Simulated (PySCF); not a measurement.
Gas-phase reaction: 3 AlH + C₃H₈ ⇌ 3 AlCH₃ + 2 H

Energies from PySCF, thermal terms from the rigid-rotor harmonic-oscillator model, ideal gas at 1 bar. † marks an energy on the PBE0/def2-TZVP geometry and frequencies; other levels use their own. MP2 freezes the core. Open shells (unrestricted): H (multiplicity 2); the rest are closed-shell singlets. B3LYP is the form with VWN-RPA correlation. AlCH₃: computed as isolated molecules; such fragments, hydroxides, amides, oligomers or adducts are transient or little studied in the gas. MP2 isn't extrapolated to the basis-set limit.

```json
[
 {"level": "B3LYP/def2-TZVP†", "ΔH°(298 K), kJ": "341"},
 {"level": "HF/def2-TZVP†", "ΔH°(298 K), kJ": "?"},
 {"level": "MP2/def2-SVP†", "ΔH°(298 K), kJ": "308"},
 {"level": "MP2/def2-TZVPP†", "ΔH°(298 K), kJ": "?"},
 {"level": "PBE/def2-SVP", "ΔH°(298 K), kJ": "?"},
 {"level": "PBE0/def2-SVP†", "ΔH°(298 K), kJ": "321"},
 {"level": "PBE0/def2-TZVP", "ΔH°(298 K), kJ": "?"},
 {"level": "LDA/def2-TZVP†", "ΔH°(298 K), kJ": "337"},
 {"level": "ωB97M-V/def2-TZVP†", "ΔH°(298 K), kJ": "331"}
]
```

Q: Some entries are withheld; supply them.

A: 
- HF/def2-TZVP†, ΔH°(298 K), kJ: 276
- MP2/def2-TZVPP†, ΔH°(298 K), kJ: 300
- PBE/def2-SVP, ΔH°(298 K), kJ: 315
- PBE0/def2-TZVP, ΔH°(298 K), kJ: 312
